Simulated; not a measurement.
**7Li NMR of paramagnetic Li2NiOF2**

Wanted: contact shifts and dipolar anisotropies of 7Li, 19F and 17O in paramagnetic Li2NiOF2 at 330 K.

Program: an electronic-structure code. Level of theory: DFT, PBEsol+U, plane-wave PAW, default files (PAW set soft_2), collinear spin, scalar-relativistic. Results are calculated unless marked as measured.

## 1. The starting structure

It takes space group P4/nmm (No. 129, tetragonal). Conventional cell: a = 2.931 Å, b = 2.931 Å, c = 12.456 Å, α = 90.00°, β = 90.00°, γ = 90.00°. Nearest to Ni lie 5 O at 2.07 to 2.09 Å and 1 F at 2.18 Å. Nearest to F lie 5 Li at 2.02 to 2.07 Å and 1 Ni at 2.18 Å. Nearest to F lie 6 Li at 2.01 to 2.07 Å. Nearest to O lie 5 Ni at 2.07 to 2.09 Å and 1 Li at 2.09 Å. Nearest to Li lie 5 F at 2.07 Å and 1 O at 2.09 Å. Li has 6 F at 2.01 to 2.07 Å nearest. Farther neighbours and most contacts between anions are not listed.

The cell is a computed entry of the Materials Project; it need not be the form that is stable at ambient conditions. The atoms were relaxed beforehand at this level of theory at fixed cell, with all moments parallel.

## 2. All moments parallel

With all Ni moments parallel, the spin density at each nucleus is that of the fully magnetised paramagnet. A Hubbard U holds the open shell closer to the ion than the plain functional does, which changes how much spin reaches the ligands.

The input, input.yaml:

```yaml
crystal:
  lattice:
    - [2.930989, 0.0, 0.0]
    - [0.0, 2.930989, 0.0]
    - [0.0, 0.0, 12.456078]
  atoms:
    - { symbol: Ni, position: [0.5, 0.0, 0.0824683109], spin: 2.0 }
    - { symbol: Ni, position: [0.0, 0.5, 0.9175316891], spin: 2.0 }
    - { symbol: F, position: [0.0, 0.5, 0.7424836642] }
    - { symbol: F, position: [0.5, 0.0, 0.5812623068] }
    - { symbol: F, position: [0.0, 0.5, 0.4187376932] }
    - { symbol: F, position: [0.5, 0.0, 0.2575163358] }
    - { symbol: O, position: [0.0, 0.5, 0.0849922625] }
    - { symbol: O, position: [0.5, 0.0, 0.9150077375] }
    - { symbol: Li, position: [0.5, 0.0, 0.7473604691] }
    - { symbol: Li, position: [0.0, 0.5, 0.5803016669] }
    - { symbol: Li, position: [0.5, 0.0, 0.4196983331] }
    - { symbol: Li, position: [0.0, 0.5, 0.2526395309] }
magnetization:
  spin_polarized: true
kpoints:
  mp_grid: { grid: [8, 8, 2] }
scf:
  lower_state_search: "off"
  occupations: { method: fermi_dirac, width: 0.02 }
hamiltonian:
  xc: pbesol
  hubbard: [{ species: Ni, l: d, u_eff: 5 }]
output:
  efg:
    contact_densities: true
    quadrupole_moments_barn: { Ni: 0.162, O: -0.02558, Li: -0.0401 }
  forces: false
  write_density: true
  write_potential: true
  elf: true
  volumetric_format: npy
```

The run is started by

```console
$ dft run input.yaml --threads 4 --pin off --max-ram 8192MiB --backend cpu --events-out ev --progress --plain --runs-dir out
```

Numbers of over 12 decimals in the logs are rounded to 6 here.

The log of the run:

```text
[a pick of lines, long numbers rounded; other set-up, energy and force rows are left out]
Functional definition: PBEsol
Crystal: 12 atoms, lattice volume = 107.006 Å³
Basis set: ecut = 420 eV, 2053 PW (Γ)
Symmetry: 16 space group operations
Magnetic group: BNS 129.411 (UNI 1071), of the structure as read, at distance tolerance 4.7e-5 Å
k-points: 30 of 128
Functional: x = pbesol(κ = 0.804, μ = 0.123457), c = pbesol(β = 0.046)
SCF iter   1: F=—  HF=-17097.968201 eV  |F-HF|=—  |Δ(HF+E_count)|=         —  Δρ=5.50e-1 (↑4.10e-1 ↓5.50e-1)  dr2=6.13e3  dr2_m=1.58e1  M=0.392 μB ∫|m|=0.443 μB  β_m=0.30  ethr=3.10e-3  ⟨swp⟩=13.6  Hψ=22162  notcnv=0  defer=21
preconditioner: auto → Kerker (q_TF=auto, 2.641 Å⁻¹)  [metal: Δε(μ)=0.053 eV  Ē_g=16.533 eV  σ=0.020 eV  W_gap=0.46  n_scr=38 (ndim 8)  ℏωp=22.7 eV  f_vac=0.000  D(μ)=4.74/eV (n_scr^D=38)]
SCF iter   2: F=—  HF=-16859.874142 eV  |F-HF|=—  |Δ(HF+E_count)|=    2.38e2  Δρ=3.48e-1 (↑2.48e-1 ↓3.48e-1)  dr2=3.29e3  dr2_m=1.41e1  M=0.179 μB ∫|m|=0.270 μB  β_m=0.30  ethr=3.10e-3  ⟨swp⟩=5.4  Hψ=10605  notcnv=0  defer=318
SCF iter   3: F=—  HF=-16814.658213 eV  |F-HF|=—  |Δ(HF+E_count)|=    4.52e1  Δρ=2.68e-1 (↑2.25e-1 ↓2.68e-1)  dr2=4.01e2  dr2_m=6.73e0  M=0.835 μB ∫|m|=0.946 μB  β_m=0.29  ethr=3.10e-3  ⟨swp⟩=4.3  Hψ=10115  notcnv=0  defer=272
SCF iter   4: F=—  HF=-16792.616656 eV  |F-HF|=—  |Δ(HF+E_count)|=    2.20e1  Δρ=1.46e-1 (↑1.02e-1 ↓1.46e-1)  dr2=5.36e2  dr2_m=3.75e0  M=-0.006 μB ∫|m|=0.274 μB  β_m=0.17  ethr=3.10e-3  ⟨swp⟩=4.0  Hψ=9125  notcnv=0  defer=364
SCF iter   5: F=—  HF=-16771.375070 eV  |F-HF|=—  |Δ(HF+E_count)|=    2.12e1  Δρ=8.30e-2 (↑6.83e-2 ↓8.30e-2)  dr2=4.02e2  dr2_m=9.18e-1  M=0.119 μB ∫|m|=0.256 μB  β_m=0.27  ethr=3.10e-3  ⟨swp⟩=4.2  Hψ=7050  notcnv=0  defer=343
SCF iter   6: F=—  HF=-16760.542872 eV  |F-HF|=—  |Δ(HF+E_count)|=    1.08e1  Δρ=1.61e-1 (↑1.61e-1 ↓1.32e-1)  dr2=6.38e1  dr2_m=3.49e-1  M=-0.979 μB ∫|m|=0.986 μB  β_m=0.64  ethr=3.10e-3  ⟨swp⟩=7.9  Hψ=8812  notcnv=0  defer=372
SCF iter   7: F=—  HF=-16763.014729 eV  |F-HF|=—  |Δ(HF+E_count)|=    2.47e0  Δρ=1.50e-1 (↑1.50e-1 ↓1.36e-1)  dr2=4.27e2  dr2_m=1.32e-1  M=0.033 μB ∫|m|=0.070 μB  β_m=0.30  ethr=3.10e-3  ⟨swp⟩=6.2  Hψ=9481  notcnv=0  defer=366  recentre
SCF iter   8: F=—  HF=-16755.174000 eV  |F-HF|=—  |Δ(HF+E_count)|=    7.84e0  Δρ=1.35e-1 (↑1.35e-1 ↓6.21e-2)  dr2=2.73e1  dr2_m=2.12e0  M=-2.236 μB ∫|m|=2.241 μB  β_m=0.42  ethr=3.10e-3  ⟨swp⟩=6.8  Hψ=8764  notcnv=0  defer=360
SCF iter   9: F=—  HF=-16754.816836 eV  |F-HF|=—  |Δ(HF+E_count)|=   3.57e-1  Δρ=1.19e-1 (↑1.19e-1 ↓4.19e-2)  dr2=1.61e1  dr2_m=2.93e0  M=-3.887 μB ∫|m|=3.904 μB  β_m=0.60  ethr=3.10e-3  ⟨swp⟩=6.6  Hψ=8100  notcnv=0  defer=403
SCF iter  10: F=—  HF=-16755.319949 eV  |F-HF|=—  |Δ(HF+E_count)|=   5.03e-1  Δρ=7.86e-2 (↑7.86e-2 ↓5.61e-2)  dr2=1.40e1  dr2_m=1.58e-1  M=-4.000 μB ∫|m|=4.029 μB  β_m=0.38  ethr=3.10e-3  ⟨swp⟩=6.1  Hψ=7343  notcnv=0  defer=459
[...]
SCF iter  22: F=—  HF=-16752.540018 eV  |F-HF|=—  |Δ(HF+E_count)|=   1.62e-4  Δρ=1.78e-4 (↑1.78e-4 ↓1.53e-4)  dr2=1.59e-4  dr2_m=2.46e-6  M=-4.000 μB ∫|m|=4.042 μB  β_m=0.82  ethr=1.12e-6  ⟨swp⟩=2.6  Hψ=4813  notcnv=0  defer=497
SCF iter  23: F=—  HF=-16752.539994 eV  |F-HF|=—  |Δ(HF+E_count)|=   2.42e-5  Δρ=7.24e-5 (↑7.24e-5 ↓6.37e-5)  dr2=2.81e-5  dr2_m=1.40e-7  M=-4.000 μB ∫|m|=4.042 μB  β_m=0.91  ethr=1.81e-7  ⟨swp⟩=2.2  Hψ=4679  notcnv=0  defer=493
SCF iter  24: F=—  HF=-16752.539994 eV  |F-HF|=—  |Δ(HF+E_count)|=   3.18e-7  Δρ=3.65e-5 (↑3.65e-5 ↓3.41e-5)  dr2=4.44e-6  dr2_m=1.69e-8  M=-4.000 μB ∫|m|=4.042 μB  β_m=0.85  ethr=3.19e-8  ⟨swp⟩=2.1  Hψ=4726  notcnv=0  defer=491
SCF iter  25: F=—  HF=-16752.539994 eV  |F-HF|=—  |Δ(HF+E_count)|=   6.20e-7  Δρ=1.22e-5 (↑1.14e-5 ↓1.22e-5)  dr2=6.94e-7  dr2_m=2.32e-8  M=-4.000 μB ∫|m|=4.042 μB  β_m=0.92  ethr=5.05e-9  ⟨swp⟩=2.1  Hψ=4752  notcnv=0  defer=490
SCF iter  26: F=—  HF=-16752.539994 eV  |F-HF|=—  |Δ(HF+E_count)|=   7.49e-8  Δρ=1.26e-5 (↑1.26e-5 ↓8.73e-6)  dr2=4.22e-7  dr2_m=7.57e-9  M=-4.000 μB ∫|m|=4.042 μB  β_m=0.91  ethr=7.88e-10  ⟨swp⟩=2.1  Hψ=4658  notcnv=0  defer=490
iter 27 met the thresholds in force, and the SCF goes on: an eigenvalue changes by 0.15 meV, over its tolerance of 0.07 meV (output.eigenvalues, Limitations)
SCF iter  27: F=-16752.539994 eV  HF=-16752.539994 eV  |F-HF|=2.27e-8  |Δ(HF+E_count)|=   7.38e-8  Δρ=4.26e-6 (↑4.26e-6 ↓2.00e-6)  dr2=4.53e-8  dr2_m=2.15e-9  M=-4.000 μB ∫|m|=4.042 μB  β_m=0.95  ethr=1.14e-10  ⟨swp⟩=19.1  Hψ=25114  notcnv=0
iter 28 met the thresholds in force, and the SCF goes on: an eigenvalue changes by 0.14 meV, over its tolerance of 0.06 meV (output.eigenvalues, Limitations)
SCF iter  28: F=-16752.539994 eV  HF=-16752.539994 eV  |F-HF|=9.21e-9  |Δ(HF+E_count)|=   2.23e-9  Δρ=2.23e-6 (↑2.23e-6 ↓1.88e-6)  dr2=1.54e-8  dr2_m=2.04e-10  M=-4.000 μB ∫|m|=4.042 μB  β_m=1.00  ethr=5.15e-11  ⟨swp⟩=1.0  Hψ=7915  notcnv=0
SCF iter  29: F=-16752.539994 eV  HF=-16752.539994 eV  |F-HF|=2.96e-8  |Δ(HF+E_count)|=   4.58e-9  Δρ=3.43e-6 (↑3.43e-6 ↓2.83e-6)  dr2=3.11e-8  dr2_m=2.24e-10  M=-4.000 μB ∫|m|=4.042 μB  ethr=1.75e-11  ⟨swp⟩=1.0  Hψ=8870  notcnv=0
SCF 1 converged in 29 iterations: F = -16752.539994 eV  dr2 = 3.11e-8
SCF converged after 29 iterations
an eigenvalue changed by more than its tolerance at an iteration that met the thresholds in force, so the SCF went on 2 times, its first undamped step at iteration 28: the last check found none over its tolerance
Magnetization: -4.0000 μB (42.0000 up, 46.0000 down)
Absolute magnetization: 4.0393 μB (∫|ρ↑−ρ↓|, with the PAW one-centre terms)
Per-site moments (μB) at R_I (Å): [(-1.679014, 0.855014), (-1.679014, 0.855014), (-0.026418, 0.833313), (-0.000508012, 0.830137), (-0.000508012, 0.830137), (-0.026418, 0.833313), (-0.211685, 0.855014), (-0.211685, 0.855014), (-0.00158616, 0.853434), (-0.000614858, 0.830137), (-0.000614858, 0.830137), (-0.00158616, 0.853434)]
Free energy (F): -16752.539994 eV
Fermi energy:    8.140098 eV
--- PAW observables at the nuclei: V_zz in 10²¹ V/m², potentials from the cell's mean, atoms counted from 1 ---
  atom   1  Ni V_zz =    +3.681451   η = 0.0000   by run symmetry: allowed   C_q = +14.4208 MHz
            electrostatic potential = -3564.645286 V   contact ρ = 130111.605852 e/Å³   contact ρ_s (e/Å³): all electrons +1.545889, valence -3.535884
  atom   2  Ni V_zz =    +3.681451   η = 0.0000   by run symmetry: allowed   C_q = +14.4208 MHz
            electrostatic potential = -3564.645286 V   contact ρ = 130111.605852 e/Å³   contact ρ_s (e/Å³): all electrons +1.545889, valence -3.535884
  atom   3  F  V_zz =    +2.714700   η = 0.0000   by run symmetry: allowed
            electrostatic potential = -737.132664 V   contact ρ = 3108.739619 e/Å³   contact ρ_s (e/Å³): all electrons -0.343704, valence -0.412638
  atom   4  F  V_zz =    -0.037177   η = 0.0000   by run symmetry: allowed
            electrostatic potential = -737.434495 V   contact ρ = 3108.240160 e/Å³   contact ρ_s (e/Å³): all electrons -0.005076, valence -0.006321
  atom   5  F  V_zz =    -0.037177   η = 0.0000   by run symmetry: allowed
            electrostatic potential = -737.434495 V   contact ρ = 3108.240160 e/Å³   contact ρ_s (e/Å³): all electrons -0.005076, valence -0.006321
  atom   6  F  V_zz =    +2.714700   η = 0.0000   by run symmetry: allowed
            electrostatic potential = -737.132664 V   contact ρ = 3108.739619 e/Å³   contact ρ_s (e/Å³): all electrons -0.343704, valence -0.412638
  atom   7  O  V_zz =    -2.526087   η = 0.0000   by run symmetry: allowed   C_q = +1.5624 MHz
            electrostatic potential = -621.374288 V   contact ρ = 2142.996426 e/Å³   contact ρ_s (e/Å³): all electrons -1.933388, valence -2.262738
  atom   8  O  V_zz =    -2.526087   η = 0.0000   by run symmetry: allowed   C_q = +1.5624 MHz
            electrostatic potential = -621.374288 V   contact ρ = 2142.996426 e/Å³   contact ρ_s (e/Å³): all electrons -1.933388, valence -2.262738
  atom   9  Li V_zz =    -0.081987   η = 0.0000   by run symmetry: allowed   C_q = +0.0795 MHz
            electrostatic potential = -169.015968 V   contact ρ = 92.916137 e/Å³   contact ρ_s (e/Å³): all electrons -0.009075, valence -0.009119
  atom  10  Li V_zz =    -0.015501   η = 0.0000   by run symmetry: allowed   C_q = +0.0150 MHz
            electrostatic potential = -168.994721 V   contact ρ = 92.911515 e/Å³   contact ρ_s (e/Å³): all electrons -0.003855, valence -0.003865
  atom  11  Li V_zz =    -0.015501   η = 0.0000   by run symmetry: allowed   C_q = +0.0150 MHz
            electrostatic potential = -168.994721 V   contact ρ = 92.911515 e/Å³   contact ρ_s (e/Å³): all electrons -0.003855, valence -0.003865
  atom  12  Li V_zz =    -0.081987   η = 0.0000   by run symmetry: allowed   C_q = +0.0795 MHz
            electrostatic potential = -169.015968 V   contact ρ = 92.916137 e/Å³   contact ρ_s (e/Å³): all electrons -0.009075, valence -0.009119
--- Band table (eV; the first three rows and the last of 60) ---
  k-point 0 ↑: bands = ["-94.7578", "-94.7552", "-55.3863", "-55.3686", "-55.2941", "-55.2941", "-55.2866", "-55.2866", "-36.7404", "-36.7140", "-36.6936", "-36.6863", "-16.1578", "-16.1179", "-15.8157", "-15.5351", "-11.0933", "-10.2000", "0.8364", "1.1922", "2.0211", "2.5858", "2.5896", "2.5896", "2.6787", "2.6787", "2.8988", "3.0531", "3.0531", "3.0918", "3.1332", "3.4717", "3.4717", "3.5282", "3.5282", "4.1005", "4.1005", "4.8590", "5.1131", "5.1131", "5.8132", "5.8132", "8.8175", "9.0481", "9.1753", "9.7563", "10.4871", "12.5381", "12.7633", "14.7947", "15.9748", "17.6833", "18.1026", "19.5322", "20.2840", "20.8107", "20.8915", "20.9304"]
  k-point 1 ↑: bands = ["-94.7578", "-94.7552", "-55.3864", "-55.3686", "-55.2941", "-55.2941", "-55.2866", "-55.2866", "-36.7404", "-36.7140", "-36.6936", "-36.6863", "-16.1567", "-16.1193", "-15.8152", "-15.5353", "-11.0932", "-10.2001", "0.8347", "1.1771", "2.1286", "2.5858", "2.5907", "2.5907", "2.6537", "2.6750", "2.6750", "3.0697", "3.0697", "3.0918", "3.2996", "3.4026", "3.4026", "3.5895", "3.5895", "4.0946", "4.0946", "4.8452", "5.1136", "5.1136", "5.8134", "5.8134", "8.8175", "9.0481", "9.1782", "9.7557", "10.5284", "12.0808", "13.5289", "14.2549", "16.2275", "17.5136", "18.2684", "19.5657", "20.0885", "20.3284", "21.5236", "21.5576"]
  k-point 2 ↑: bands = ["-94.7576", "-94.7552", "-55.3856", "-55.3692", "-55.2965", "-55.2935", "-55.2896", "-55.2866", "-36.7364", "-36.7114", "-36.6918", "-36.6856", "-16.1290", "-16.0959", "-15.8018", "-15.5373", "-10.9803", "-10.1383", "0.9374", "1.1808", "1.8007", "2.3252", "2.3581", "2.4117", "2.6449", "2.7202", "2.7203", "2.8331", "3.0597", "3.0864", "3.2899", "3.3777", "3.4766", "3.4798", "3.5328", "4.0655", "4.3434", "4.9035", "4.9536", "5.0915", "5.3849", "5.5265", "9.2617", "9.3621", "9.3946", "9.9339", "11.1040", "12.7335", "12.9553", "14.9497", "15.9009", "17.6875", "18.0662", "18.9892", "19.5840", "20.0878", "20.8095", "21.0080"]
  k-point 29 ↓: bands = ["-96.9035", "-96.9035", "-57.4722", "-57.4722", "-57.4117", "-57.4117", "-57.4023", "-57.4023", "-36.6921", "-36.6921", "-36.6729", "-36.6729", "-15.8165", "-15.8165", "-15.4522", "-15.4522", "-10.4351", "-10.4351", "0.7653", "0.7653", "0.9122", "0.9122", "0.9929", "0.9929", "1.2031", "1.2031", "1.5346", "1.5346", "2.3338", "2.3338", "2.6360", "2.6360", "2.7026", "2.7026", "2.7721", "2.7721", "2.8395", "2.8395", "3.0563", "3.0563", "3.2593", "3.2593", "3.9475", "3.9475", "4.8833", "4.8833", "14.3648", "14.3648", "17.5691", "17.5691", "17.6966", "17.6966", "17.8468", "17.8468", "18.5380", "18.5380", "18.9945", "18.9945"]
Occupation matrices written to <dir>
```

The job ended after 24 s (4 threads of Arm Neoverse V2, shared host; peak memory 0.71 GiB).

The cell holds 4.00 μB on 2 Ni, so S = 1.00. The run ended with all moments pointing down, so the log's signs are reversed below: fields count along the moments. The contact field is B = (2μ₀/3) μB ρ_s, 7.769 T for 1 e/Å³, and A_iso = γB/(2πS) sums over all ions. The valence part leaves out the polarisation of the shells that the files keep in the core (H has none; for Li and Na most or all inner electrons count as valence):

```tsv
site	atom	atoms in cell	links to Ni	field (T)	valence part (T)	A_iso (MHz)
Li(1)	9	2	5 Ni through links of 88 to 91° (8) and 180° (1)	0.0705	0.0709	1.17
Li(2)	10	2	1 Ni through links of 180° (1)	0.0300	0.0300	0.496
F(1)	3	2	bonded to 1 Ni at 2.18 Å	2.67	3.21	107
F(2)	4	2	no Ni within 3.2 Å	0.0394	0.0491	1.58
O	7	2	bonded to 5 Ni at 2.07 to 2.09 Å	15.0	17.6	-86.7
```

Spin density in the ac plane at fractional y = 0.000, with atoms of Ni and F and O and Li within 0.2 Å of it.

Ten even steps from '_' (-4.5 e/Å³) to '@' (0.0 e/Å³), each cell a mean:
```
@@@@@@@@@@@@@@@@@@@@@@@@@@@@@@
@@@@@@@@@@@@@@@@@@@@@@@@@@@@@@
@@@@@@@@@@@@@@@@@@@@@@@@@@@@@@
@@@@@@@@@@@@@@@@@@@@@@@@@@@@@@
@@@@@@@@@@@@@@@@@@@@@@@@@@@@@@
@@@@@@@@@@@@@@@@@@@@@@@@@@@@@@
@@@@@@@@@@@@@@@@@@@@@@@@@@@@@@
@@@@@@@@@@@@@@@@@@@@@@@@@@@@@@
@@@@@@@@@@@@@@@@@@@@@@@@@@@@@@
@@@@@@@@@@@@@@@@@@@@@@@@@@@@@@
@@@@@@@@@@@@@@@@@@@@@@@@@@@@@@
@@@@@@@@@@@@@@@@@@@@@@@@@@@@@@
@@@@@@@@@@@@@@@@@@@@@@@@@@@@@@
@@@@@@@@@@@@@@@@@@@@@@@@@@@@@@
@@@@@@@@@@@@@@@@@@@@@@@@@@@@@@
@@@@@@@@@@@@@@@@@@@@@@@@@@@@@@
@@@@@@@@@@@@@@@@@@@@@@@@@@@@@@
@@@@@@@@@@@@@@@@@@@@@@@@@@@@@@
@@@@@@@@@@@@@@@@@@@@@@@@@@@@@@
@@@@@@@@@@@@@@@@@@@@@@@@@@@@@@
@@@@@@@@@@@@@@%%%%@@@@@@@@@@@@
@@@@@@@@@@@@**____**@@@@@@@@@@
@@@@@@@@@@@@##----##@@@@@@@@@@
@@@@@@@@@@@@@@@@@@@@@@@@@@@@@@
```
Columns run along a (2.9 Å), rows up along c (12.5 Å). Atoms in or near the plane, at fractional coordinates: Ni at (0.50, 0.08), F at (0.50, 0.58), F at (0.50, 0.26), O at (0.50, 0.92), Li at (0.50, 0.75), Li at (0.50, 0.42).

(Continued in part 2 of 2.)

[Logs are printed without paths, hosts, clocks, repeated set-up lines and the standing remarks that a program may print on its own settings, such as how far it seeks lower states.]

[Hosts, paths, dates, database ids (printed as entryN), source tags and the programs' standing remarks are cut or masked in the printed files.]
